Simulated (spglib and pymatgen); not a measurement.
ErCoSi3: orthorhombic, a = 3.9207 Å, b = 21.0399 Å, c = 3.9394 Å, α = 90.00°, β = 90.00°, γ = 90.00°.

Problem. Give the spacings of the planes (-1 1 0) and (332) and the angle between them.

Solution. d(-1 1 0) = 3.854 Å, d(332) = 1.076 Å, angle between normals 141.4°; both lie in the zone [1 1 -3].

Problem. Compute d for (223) and (-1 3 -1) and their interplanar angle.

Solution. d(223) = 1.085 Å, d(-1 3 -1) = 2.584 Å, angle between normals 150.3°; both lie in the zone [-11 -1 8].

Problem. Give the spacings of the planes (2 1 -1) and (1 -2 1) and the angle between them.

Solution. d(2 1 -1) = 1.749 Å, d(1 -2 1) = 2.687 Å, angle between normals 73.3°; both lie in the zone [-1 -3 -5].

Structure: Materials Project mp-1205515, relaxed with DFT. Worked out with spglib and pymatgen to 0.01 Å.
